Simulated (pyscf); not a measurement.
H₃C–Al(NH₂)–NH₂ (SMILES [CH3][Al]([NH2])[NH2]) + NH₃ (SMILES N) → H₂N–Al(NH₂)–NH₂ (SMILES [NH2][Al]([NH2])[NH2]) + CH₄ (SMILES C) (four-centre exchange; singlet surface; Al–C, H–N broken, Al–N, C–H formed). Optimised with ωB97X-D3(BJ)/def2-SVP in PySCF. Energies in kJ/mol from the separated reactants.

```json
[
 {"level": "ωB97X-D3(BJ)/def2-TZVP", "barrier": "49.8", "reaction energy": "-82.5"},
 {"level": "PBE/def2-TZVP", "barrier": "42.2", "reaction energy": "-76.3"},
 {"level": "r²SCAN/def2-TZVP", "barrier": "37.4", "reaction energy": "-84.9"},
 {"level": "B3LYP-D3(BJ)/def2-TZVP", "barrier": "52.3", "reaction energy": "-85.4"},
 {"level": "ωB97M-D3(BJ)/def2-TZVP", "barrier": "___", "reaction energy": "-82.5"},
 {"level": "HF/def2-TZVP", "barrier": "___", "reaction energy": "___"}
]
```

**Question.** What belongs in the gaps?

**Answer.** 
- ωB97M-D3(BJ)/def2-TZVP, barrier: 54.1
- HF/def2-TZVP, barrier: 118.6
- HF/def2-TZVP, reaction energy: -95.5

The functionals in the table span 16.8 kJ/mol in this barrier, from r²SCAN to ωB97M-D3(BJ)/def2-TZVP. On the reactant side the descent ends in an adduct with a Al–N contact, 91.4 kJ/mol under the separated species and 141.2 kJ/mol under the saddle at ωB97X-D3(BJ)/def2-TZVP. What is counted as formed (Al–N) is already present as a longer contact in the reactant adduct; forming that adduct is a step of its own. At the saddle there is also a short Al–H contact that neither side keeps. This is the saddle that the search found; another between the same sides may lie lower.
